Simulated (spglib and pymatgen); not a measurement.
## Sr2CrOsO6 in R-3

Space group R-3, hexagonal axes (No. 148); a = b = 5.6168 Å, c = 13.6122 Å, α = β = 90.00°, γ = 120.00°

```csv
atom,site,symmetry,x,y,z
Sr,6c,3.,0.0000,0.0000,0.2503
Cr,3b,-3.,0.0000,0.0000,0.5000
Os,3a,-3.,0.0000,0.0000,0.0000
O,18f,1,0.2084,0.3311,0.0830
```

Problem. Describe the stacking of atomic layers parallel to (012) and the surface mesh of an ideal cut.

Solution. Surface mesh 5.577 Å × 5.617 Å, angle 90.0°, area 31.33 Å². The stacking repeats (up to a lateral shift) every 3.957 Å. Layers (atoms within 0.1 Å grouped), per mesh:

```json
[
 {"layer": "1", "height (Å)": "0.01", "atoms": "O2 Sr2", "gap to next (Å)": "1.81"},
 {"layer": "2", "height (Å)": "1.82", "atoms": "O2", "gap to next (Å)": "0.17"},
 {"layer": "3", "height (Å)": "1.99", "atoms": "Os Cr", "gap to next (Å)": "0.17"},
 {"layer": "4", "height (Å)": "2.16", "atoms": "O2", "gap to next (Å)": "1.81"}
]
```

Structure: Materials Project mp-1078354, relaxed with DFT. By spglib and pymatgen, symprec 0.01 Å.
